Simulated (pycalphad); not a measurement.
Effect of Al content in Li-Al

Source of the numbers: pycalphad with the COST 507 light-alloy database (1999); pressure 1 atm. The database dates from 1999; later assessments differ in places, in temperatures and in the compounds included. Amounts are mole fractions of atoms.

```csv
alloy,liquidus (°C),first solid,solidus (°C),phases at 247 °C
Li-31.15Al (at.%),___,ALLI,___,___
Li-46.72Al (at.%),702,ALLI,643,"ALLI 0.90, AL2LI3 0.10"
Li-62.3Al (at.%),675,ALLI,596,"ALLI 0.79, fcc 0.21"
Li-93.45Al (at.%),658,fcc,654,"fcc 0.92, ALLI 0.08"
```

Task: Fill in the missing entries.

Result: 
- Li-31.15Al (at.%), liquidus (°C): 619
- Li-31.15Al (at.%), solidus (°C): 334
- Li-31.15Al (at.%), phases at 247 °C: AL4LI9 0.96, AL2LI3 0.04

Database names, with the compositions (at.%) that they take in these runs: ALLI: Li 46-55 Al 45-54; AL2LI3: Li 60 Al 40; AL4LI9: Li 69 Al 31.
